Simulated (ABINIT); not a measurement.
Worked example: self-consistent single point of ZnCo (P1, 2 atoms in the cell) in ABINIT

Method: LDA (PW92), PAW (JTH v2.0 LDA PAW) (plane waves; ABINIT 10.0.3).

This input was run:

```
# ZnCo, JTH v2.0 LDA PAW
pp_dirpath "./"
pseudos "Zn.LDA_PW-JTH.xml, Co.LDA_PW-JTH.xml"
acell 2.6072200000 2.6072202137 4.1716800000 Angstrom
rprim
         1.0000000000    0.0000000000    0.0000000000
        -0.4999999590    0.8660254274    0.0000000000
         0.0000000000    0.0000000000    1.0000000000
natom 2
ntypat 2
znucl 30 27
typat 1 2
xcart
         1.2926257821    0.7237985146    4.1449478746
         0.0109855215    0.0288403994    2.1125721254
      Angstrom
ecut 60 Ry
pawecutdg 120 Ry
nsppol 2
spinat
      0 0 0
      0 0 3
occopt 3
tsmear 0.00367493
nband 22
kptopt 1
ngkpt 9 9 5
nshiftk 1
shiftk 0 0 0
nstep 100
tolvrs 1.0e-11
prtwf 0
prtden 0
enunit 2
```

The program printed (abridged):

```
 Symmetries : space group P1 (#  1); Bravais aP (primitive triclinic)

 -outvars: echo values of preprocessed input variables --------
            acell      4.9269317682E+00  4.9269321720E+00  7.8833327140E+00 Bohr
             ecut      3.00000000E+01 Hartree
           enunit           2
              ixc       -1012
         kptrlatt        9    0    0      0    9    0      0    0    5
          kptrlen      3.94166636E+01
            natom           2
            nband          22
            ngfft          27      27      40
          ngfftdg          36      36      60
             nkpt         203
           nspden           2
           nsppol           2
            nstep         100
             nsym           1
           ntypat           2
           occopt           3
        pawecutdg      6.00000000E+01 Hartree
            rprim      1.0000000000E+00  0.0000000000E+00  0.0000000000E+00
                      -4.9999995900E-01  8.6602542740E-01  0.0000000000E+00
                       0.0000000000E+00  0.0000000000E+00  1.0000000000E+00
          spgroup           1
           spinat      0.0000000000E+00  0.0000000000E+00  0.0000000000E+00
                       0.0000000000E+00  0.0000000000E+00  3.0000000000E+00
           tolvrs      1.00000000E-11
           tsmear      3.67493000E-03 Hartree
            typat      1  2
           useylm           1
             xred      6.5606699998E-01  3.2056000000E-01  9.9359200001E-01
                       1.0600000014E-02  1.2773000006E-02  5.0640799999E-01
            znucl       30.00000   27.00000

== DATASET  1 ==================================================================

 Real(R)+Recip(G) space primitive vectors, cartesian coordinates (Bohr,Bohr^-1):
 R(1)=  4.9269318  0.0000000  0.0000000  G(1)=  0.2029661  0.1171825  0.0000000
 R(2)= -2.4634659  4.2668485  0.0000000  G(2)=  0.0000000  0.2343650  0.0000000
 R(3)=  0.0000000  0.0000000  7.8833327  G(3)=  0.0000000  0.0000000  0.1268499
 Unit cell volume ucvol=  1.6572714E+02 bohr^3
 Angles (23,13,12)=  9.00000000E+01  9.00000000E+01  1.19999997E+02 degrees

 Coarse grid specifications (used for wave-functions):

 getcut: wavevector=  0.0000  0.0000  0.0000  ngfft=  27  27  40
         ecut(hartree)=     30.000   => boxcut(ratio)=   2.05790

 Fine grid specifications (used for densities):

 getcut: wavevector=  0.0000  0.0000  0.0000  ngfft=  36  36  60
         ecut(hartree)=     60.000   => boxcut(ratio)=   2.09549

   6.36248427E+02                                ecore*ucvol(ha*bohr**3)

_setup2: Arith. and geom. avg. npw (full set) are    1301.188    1301.159

--- !BeginCycle
solver: {iscf: 17, nstep: 100, nline: 4, wfoptalg: 10, }
tolerances: {tolvrs: 1.00E-11, }
...

     iter   Etot(hartree)     deltaE(h) residm    nres2    magn
 ETOT  1  -208.26572355305    -2.08E+02 2.37E+01 4.53E+02 0.705
 ETOT  2  -212.82951960425    -4.56E+00 4.78E+00 2.12E+03 0.301
 ETOT  3  -211.02288037500     1.81E+00 5.36E+00 6.96E+01 0.861
 ETOT  4  -211.08098056707    -5.81E-02 2.36E+00 2.78E+01 1.078
 ETOT  5  -211.03988660264     4.11E-02 1.11E+00 4.20E+00 1.057
 ETOT  6  -211.05500231874    -1.51E-02 7.65E-01 1.36E+00 1.106
   [... 15 lines left out ...]
 ETOT 22  -211.05658044132    -4.24E-11 1.75E-03 6.82E-10 1.127
 ETOT 23  -211.05658044133    -3.58E-12 7.95E-04 3.62E-10 1.127
 ETOT 24  -211.05658044133     3.13E-13 1.52E-03 6.30E-11 1.127
 ETOT 25  -211.05658044133    -6.54E-13 6.86E-04 1.76E-11 1.127
 ETOT 26  -211.05658044133     2.84E-13 1.17E-03 1.23E-12 1.127

 At SCF step   26       nres2   =  1.23E-12 < tolvrs=  1.00E-11 =>converged.

 Cartesian components of stress tensor (hartree/bohr^3)
  sigma(1 1)=  4.73990778E-04  sigma(3 2)= -6.67576517E-06
  sigma(2 2)=  5.19620932E-04  sigma(3 1)= -3.16483876E-06
  sigma(3 3)=  5.14041266E-04  sigma(2 1)= -8.63158057E-06

 Integrated electronic and magnetization densities in atomic spheres:
 Radius=ratsph(iatom), smearing ratsm=  0.0000. Diff(up-dn)=approximate z local magnetic moment.
 Atom    Radius    up_density   dn_density  Total(up+dn)  Diff(up-dn)
    1   2.30770     5.449806     5.479980     10.929786    -0.030174
    2   2.10903     8.346027     7.139089     15.485116     1.206938
  Sum:             13.795833    12.619069     26.414902     1.176764
 Total magnetization (from the atomic spheres):             1.176764
 Total magnetization (exact up - dn):                       1.126910

 ----iterations are completed or convergence reached----

 reduced coordinates (array xred) for    2 atoms
       0.656066999978      0.320559999997      0.993592000010
       0.010600000014      0.012773000006      0.506407999990
 cartesian forces (eV/Angstrom) at end:
    1      0.04087867326018     0.08720478114336     0.34424059763174
    2     -0.04087867326018    -0.08720478114336    -0.34424059763174
 frms,max,avg= 2.0637937E-01 3.4424060E-01  -8.440E-05 -1.409E-03 -3.850E-04 e/A
 length scales=  4.926931768182  4.926932172017  7.883332714036 bohr
              =  2.607220000000  2.607220213700  4.171680000000 angstroms
 Fermi (or HOMO) energy (hartree) =   0.45686   Average Vxc (hartree)=  -0.44172
 Magnetization (Bohr magneton)=  1.12690926E+00
 Total spin up =  1.50634546E+01   Total spin down =  1.39365454E+01
 Eigenvalues (hartree) for nkpt= 203  k points, SPIN UP:
 kpt#   1, nband= 22, wtk=  0.00247, kpt=  0.0000  0.0000  0.0000 (reduced coord)
  -3.01970   -1.68347   -1.68324   -1.68235    0.08261    0.16520    0.18331    0.18337
   0.20364    0.20443    0.33317    0.38758    0.38782    0.40166    0.42099    0.42166
   0.57670    1.15673    1.16380    1.19033    1.23618    1.24522
      occupation numbers for kpt#   1
   1.00000    1.00000    1.00000    1.00000    1.00000    1.00000    1.00000    1.00000
   1.00000    1.00000    1.00000    1.00000    1.00000    1.00000    0.99994    0.99993
   0.00000    0.00000    0.00000    0.00000    0.00000    0.00000
 prteigrs : prtvol=0 or 1, do not print more k-points.

 Eigenvalues (hartree) for nkpt= 203  k points, SPIN DOWN:
 kpt#   1, nband= 22, wtk=  0.00247, kpt=  0.0000  0.0000  0.0000 (reduced coord)
  -2.96886   -1.63548   -1.63288   -1.63281    0.08308    0.16521    0.18304    0.18310
   0.20354    0.20422    0.35504    0.40247    0.42865    0.42900    0.46741    0.46745
   0.59397    1.15876    1.16556    1.18924    1.23932    1.24832
      occupation numbers for kpt#   1
   1.00000    1.00000    1.00000    1.00000    1.00000    1.00000    1.00000    1.00000
   1.00000    1.00000    1.00000    1.00000    0.99954    0.99949    0.05359    0.05305
   0.00000    0.00000    0.00000    0.00000    0.00000    0.00000
 prteigrs : prtvol=0 or 1, do not print more k-points.

 Fermi (or HOMO) energy (eV) =  12.43184   Average Vxc (eV)= -12.01991
 Eigenvalues (   eV  ) for nkpt= 203  k points, SPIN UP:
 kpt#   1, nband= 22, wtk=  0.00247, kpt=  0.0000  0.0000  0.0000 (reduced coord)
 -82.17010  -45.80958  -45.80322  -45.77896    2.24789    4.49535    4.98807    4.98976
   5.54122    5.56292    9.06596   10.54656   10.55305   10.92962   11.45582   11.47403
  15.69269   31.47615   31.66871   32.39053   33.63825   33.88412
 prteigrs : prtvol=0 or 1, do not print more k-points.

 Eigenvalues (   eV  ) for nkpt= 203  k points, SPIN DOWN:
 kpt#   1, nband= 22, wtk=  0.00247, kpt=  0.0000  0.0000  0.0000 (reduced coord)
 -80.78689  -44.50380  -44.43285  -44.43115    2.26060    4.49561    4.98086    4.98241
   5.53865    5.55699    9.66125   10.95172   11.66428   11.67359   12.71898   12.72004
  16.16282   31.53134   31.71652   32.36078   33.72370   33.96843
 prteigrs : prtvol=0 or 1, do not print more k-points.

--- !EnergyTerms
comment             : Components of total free energy in Hartree
kinetic             :  1.84909407616668E+01
hartree             :  5.14057110245794E+01
xc                  : -4.94946465276207E+00
Ewald energy        : -1.40840060526110E+02
psp_core            :  3.83913240665934E+00
local_psp           : -1.79990766874565E+02
spherical_terms     :  4.09907081345702E+01
internal            : -2.11053799725961E+02
'-kT*entropy'       : -2.78120684290274E-03
total_energy        : -2.11056580932804E+02
total_energy_eV     : -5.74314163994168E+03
...

-Cartesian components of stress tensor (GPa)         [Pressure= -1.4786E+01 GPa]
- sigma(1 1)=  1.39452878E+01  sigma(3 2)= -1.96407759E-01
- sigma(2 2)=  1.52877730E+01  sigma(3 1)= -9.31127554E-02
- sigma(3 3)=  1.51236136E+01  sigma(2 1)= -2.53949825E-01

 Calculation completed.
```

The run converged in 26 iterations.

The starting cell comes from a database of computed structures (which also holds hypothetical and non-ambient phases and stackings), without a prior relaxation at this level. Its atoms were displaced at random from the sites of space group no. 187. With one magnetic atom in the cell only a parallel order is possible. With a pressure of about -15 GPa the cell is away from its equilibrium volume at this level.

These are the values that this program gave, and no reference: the one-centre exchange-correlation terms come from a truncated expansion.

Cost on one core of a shared machine: roughly 20 min.
